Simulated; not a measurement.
System: KBaBr2F (perovskite-derived) (P4/mmm).

Symmetry: P4/mmm, No. 123, tetragonal system. Conventional cell: a = 6.412 Å, b = 6.412 Å, c = 4.902 Å, α = 90.00°, β = 90.00°, γ = 90.00°. K has 8 Br at 4.04 Å nearest. Nearest to Ba lie 2 F at 2.45 Å and 4 Br at 3.21 Å. Nearest to Br lie 2 Ba at 3.21 Å and 4 K at 4.04 Å. Nearest to F lie 2 Ba at 2.45 Å. It derives from KBaF3. Farther neighbours and most contacts between anions are not listed.

```xyz
5
Lattice="6.4119 0.0000 0.0000 0.0000 6.4119 0.0000 0.0000 0.0000 4.9019" Properties=species:S:1:pos:R:3 pbc="T T T"
K     0.0000    0.0000    0.0000
Ba    3.2060    3.2060    2.4509
Br    0.0000    3.2060    2.4509
F     3.2060    3.2060    0.0000
Br    3.2060    0.0000    2.4509
```

The structure was relaxed with PBE. The runs that relaxed it are not among those shown. Spin-orbit coupling is left out unless a run names it. PAW set soft_2, made with PBE.

Gaps computed with an electronic-structure code without a self-energy: PBE 3.83 eV and HSE06 4.93 eV.

**Question.** Estimate the G0W0@PBE gap with 2×2×4 mesh, 601 empty bands, screening to 120 eV, default PAW files.

About 6.23 eV: on its mesh the run moves the gap from 3.82 eV by +2.41 eV. Among the scalar-relativistic levels given, HSE06 is nearest (−1.30 eV). Bands and cutoff are finite, so the gap is not at the basis limit. The miss can reach some tenths of an eV and take either sign; the mesh is an error of its own. The 2×2×4 mesh is coarse for this cell (its supercell is 13 Å along the shortest edge). The RPA ε∞ on it, from the PBE start, is 2.13 and 2.49; such meshes misread the long-range screening, most where the gap is narrow. The many-body steps are scalar-relativistic: spin-orbit coupling is not in them.

Measured cost of this study's runs, whether or not they are used above (KBaBr2F, 5 atoms, cutoff 420 eV), all on 4 threads of Arm Neoverse V1, shared host:

| run | level | k-mesh | empty bands | screening cutoff | frequencies | wall time |
| --- | --- | --- | --- | --- | --- | --- |
| SCF and bands | PBE | 4×4×6 | – | – | – | 6 s |
| G0W0 | PBE | 2×2×4 | 601 | 120 eV | contour deformation | 3.5 min |
| SCF and bands | HSE06 | 2×2×4 | – | – | – | 41 s |

[Paths, hosts, dates, memory and timing lines, banners, echoed tables and standing remarks are left out of the program output.]

[Logs are printed without paths, hosts, clocks, repeated set-up lines and the standing remarks that a program may print on its own settings, such as how far it seeks lower states.]

[Runs of the session that timed out or met a known fault of the program may be left out.]

[Cells called generated may have been cut or substituted from an entry of the Crystallography Open Database or the Materials Project.]

[Hosts, paths, dates, database ids (printed as entryN), source tags and the programs' standing remarks are cut or masked in the printed files.]
